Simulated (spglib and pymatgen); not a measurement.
## SiS2 in I-42d

Space group I-42d (No. 122); a = 5.559 Å, b = 5.559 Å, c = 8.674 Å, α = 90.00°, β = 90.00°, γ = 90.00°

| atom | site | symmetry | x | y | z |
|---|---|---|---|---|---|
| Si | 4a | -4.. | 0.0000 | 0.0000 | 0.0000 |
| S | 8d | .2. | 0.2500 | 0.2830 | 0.3750 |

In the conventional cell, repeated periodically, the S atom at (0.2500, 0.2830, 0.3750) of the first cell is replaced by Sc; no atom relaxes.

Problem. Give the symmetry of the changed crystal and its independent sites.

Solution. Monoclinic, point group 2 (order 2, from 8), Pearson symbol mP12. Sites in one of the equivalent settings:

Space group P2 (No. 3); a = b = 5.559 Å, c = 8.674 Å, α = β = γ = 90.00°

```
atom  site  symmetry       x       y       z
----  ----  --------  ------  ------  ------
Si      2e         1  0.2500  0.5000  0.1250
Si      2e         1  0.2500  0.0000  0.3750
S       1c         2  0.5000  0.7170  0.0000
S       2e         1  0.9670  0.7500  0.7500
Sc      1a         2  0.0000  0.2830  0.0000
S       2e         1  0.4670  0.2500  0.2500
S       1b         2  0.0000  0.2170  0.5000
S       1d         2  0.5000  0.7830  0.5000
```

Coordinates from mp-7583 of the Materials Project (computed, not measured). Worked out with spglib and pymatgen to 0.01 Å.
